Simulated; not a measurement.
CH3ClGe, SMILES `[CH3][Ge][Cl]` (lower singlet) (charge 0, multiplicity 1). This singlet lies 1.79 eV below the relaxed triplet at the level frozen-core CCSD(T)/cc-pVTZ // B3LYP-D3(BJ)/def2-TZVP.

Cartesian coordinates (Å):
SMILES: [CH3][Ge][Cl]
```xyz
6

C     -0.6414     0.0245    -0.0075
Ge     1.0195     1.1280     0.1611
Cl     2.4514    -0.5598    -0.0478
H     -0.6764    -0.6962     0.8144
H     -1.5365     0.6478     0.0198
H     -0.6166    -0.5443    -0.9400
```
Charge 0, multiplicity 1.

The restricted HF start is unstable towards unrestricted orbitals.

Give the natural occupations of the active orbitals, the CASSCF energy and the corrected energy for frozen-core fic-MRCISD+Q@CASSCF(2e,2o)/cc-pVTZ // B3LYP-D3(BJ)/def2-TZVP.


natural occupations: 1.93, 0.07
CASSCF energy: -2574.6049 Ha
corrected energy: -2575.1596 Ha
weight of the reference: 0.868
